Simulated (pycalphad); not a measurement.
## Effect of Zn content in Sn-Zn

Computed with pycalphad from the COST 507 light-alloy database (1999), at 1 atm. The database dates from 1999; later assessments differ in places, in temperatures and in the compounds included. Phase fractions are per mole of atoms.

Question: One of these alloys has its liquidus at 475 K, its solidus at 472 K, and holds BCT_A5 0.88, HCP_ZN 0.12 at 350 K. Which?
A. Sn-9.11Zn (at.%)
B. Sn-36.45Zn (at.%)
C. Sn-12.15Zn (at.%)
D. Sn-6.07Zn (at.%)

Answer: C, Sn-12.15Zn (at.%). The others: Sn-6.07Zn (at.%), liquidus 489, solidus 472; Sn-9.11Zn (at.%), liquidus 482, solidus 472; Sn-36.45Zn (at.%), liquidus 571, solidus 472

HCP_ZN is hcp (Zn); BCT_A5 is bct (Sn).
